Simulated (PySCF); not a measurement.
Gas-phase reaction: 2 GaH + 4 H ⇌ Ga₂H₆

Method: PySCF energies plus ideal-gas RRHO corrections (1 bar). † marks an energy on the PBE0/def2-TZVP geometry and frequencies; other levels use their own. CCSD(T) freezes the core. 6-31G* has spherical d functions here. Open shells (unrestricted): H (multiplicity 2); the rest are closed-shell singlets. B3LYP is the form with VWN-RPA correlation. Ga: all electrons, no relativistic terms. GaH, Ga₂H₆: computed as isolated molecules; such fragments, hydroxides, amides, oligomers or adducts are transient or little studied in the gas. CCSD(T) isn't extrapolated to the basis-set limit; its ΔH°(298 K) is -1087.1 kJ in def2-SVP and -1145.3 kJ in def2-TZVPP. The harmonic model lacks anharmonicity and excited electronic states, which grow with temperature; levels with a mode under 35 cm⁻¹ are left out.

ΔH° and ΔS° at 298 K: B3LYP/def2-TZVP† -1084 kJ, -561 J/K; BLYP/def2-TZVP† -1042 kJ, -561 J/K; CCSD(T)/def2-SVP† -1087 kJ, -561 J/K; CCSD(T)/def2-TZVPP† -1145 kJ, -561 J/K; HF/6-31G* -850 kJ, -562 J/K; HF/def2-TZVP† -866 kJ, -561 J/K.

With the heat capacities included, give log10 K (1 bar) at 500, 600, 1400, 2000, 2500 K from B3LYP/def2-TZVP†, BLYP/def2-TZVP†, CCSD(T)/def2-SVP†, CCSD(T)/def2-TZVPP†, HF/6-31G*, HF/def2-TZVP†.


```json
[
 {"T (K)": "500", "B3LYP/def2-TZVP†": "83.6", "BLYP/def2-TZVP†": "79.2", "CCSD(T)/def2-SVP†": "84.0", "CCSD(T)/def2-TZVPP†": "90.0", "HF/6-31G*": "59.1", "HF/def2-TZVP†": "60.8"},
 {"T (K)": "600", "B3LYP/def2-TZVP†": "64.6", "BLYP/def2-TZVP†": "60.9", "CCSD(T)/def2-SVP†": "64.9", "CCSD(T)/def2-TZVPP†": "69.9", "HF/6-31G*": "44.2", "HF/def2-TZVP†": "45.6"},
 {"T (K)": "1400", "B3LYP/def2-TZVP†": "10.0", "BLYP/def2-TZVP†": "8.4", "CCSD(T)/def2-SVP†": "10.1", "CCSD(T)/def2-TZVPP†": "12.3", "HF/6-31G*": "1.2", "HF/def2-TZVP†": "1.8"},
 {"T (K)": "2000", "B3LYP/def2-TZVP†": "-2.2", "BLYP/def2-TZVP†": "-3.3", "CCSD(T)/def2-SVP†": "-2.1", "CCSD(T)/def2-TZVPP†": "-0.6", "HF/6-31G*": "-8.4", "HF/def2-TZVP†": "-7.9"},
 {"T (K)": "2500", "B3LYP/def2-TZVP†": "-7.9", "BLYP/def2-TZVP†": "-8.8", "CCSD(T)/def2-SVP†": "-7.8", "CCSD(T)/def2-TZVPP†": "-6.6", "HF/6-31G*": "-12.9", "HF/def2-TZVP†": "-12.4"}
]
```
